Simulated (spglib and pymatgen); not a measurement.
An unreduced description of a crystal follows.

```xyz
8
Lattice="-4.1642 4.6533 2.5709 -9.5139 12.4077 -2.4434 0.6564 -6.5003 1.7084" Properties=species:S:1:pos:R:3 pbc="T T T"
Ag    -7.9451     7.9092    -1.0976
Ag    -0.8986    -1.2845     0.7105
Ga    -3.2074     1.7718     0.0035
Ga    -5.5184     4.9149    -0.5343
S     -7.7907     8.3844     1.4071
S     -9.8599    11.5015     0.7677
S     -5.4669     5.4014     1.7359
Se   -12.3181    14.7092    -0.0947
```

Find the space group, the conventional cell and the occupied Wyckoff positions.

Monoclinic, point group 2, Pearson symbol mS16; the primitive cell holds 8 atoms. Sites, in one of the equivalent choices of origin:

Space group C2 (No. 5); a = 12.1813 Å, b = 5.8334 Å, c = 5.8761 Å, α = γ = 90.00°, β = 118.14°

| atom | site | symmetry | x | y | z |
|---|---|---|---|---|---|
| Ga | 4c | 1 | 0.3720 | 0.1193 | 0.1147 |
| Ag | 4c | 1 | 0.1295 | 0.1361 | 0.3701 |
| Se | 2b | 2 | 0.5000 | 0.3439 | 0.5000 |
| S | 4c | 1 | 0.2503 | 0.8731 | 0.2116 |
| S | 2a | 2 | 0.0000 | 0.4093 | 0.0000 |

Coordinates from mp-1224856 of the Materials Project (computed, not measured). By spglib and pymatgen, symprec 0.01 Å.
